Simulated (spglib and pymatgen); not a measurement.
Space group Pnma (No. 62); a = 7.910 Å, b = 4.010 Å, c = 10.892 Å, α = 90.00°, β = 90.00°, γ = 90.00°

```tsv
atom	site	symmetry	x	y	z
Li	4c	.m.	0.4926	0.2500	0.3891
La	4c	.m.	0.1390	0.2500	0.6342
Ge	4c	.m.	0.2187	0.2500	0.9301
Ge	4c	.m.	0.1604	0.2500	0.3185
```

Question: Compute the powder pattern for neutron radiation (λ = 1.5401 Å).

Answer: Simulated powder pattern, neutron, λ = 1.5401 Å (kinematic, ideal powder, no thermal factors, coherent scattering alone; the 30 strongest lines at most, above 1 %, up to 2θ = 90°):

```tsv
2θ (°)	I/Imax (%)	hkl
13.82	40	(101)
19.77	18	(102)
22.46	57	(200)
26.99	37	(103)
31.74	100	(210)
33.25	71	(013)
33.47	24	(203)
35.18	89	(113)
37.87	16	(302)
40.50	20	(213)
41.78	28	(311)
42.32	32	(303)
45.17	38	(020)
46.33	27	(214)
51.01	25	(220)
51.47	26	(410)
51.60	22	(106)
53.41	22	(123)
57.37	19	(223)
63.61	33	(323)
63.74	28	(511)
65.33	28	(117)
65.65	23	(512)
66.69	36	(316)
68.75	26	(513)
70.96	27	(126)
74.90	25	(230)
75.74	19	(033)
76.86	26	(133)
86.49	16	(701)
```

Structure: Materials Project mp-1188255, relaxed with DFT. Worked out with spglib and pymatgen to 0.01 Å.
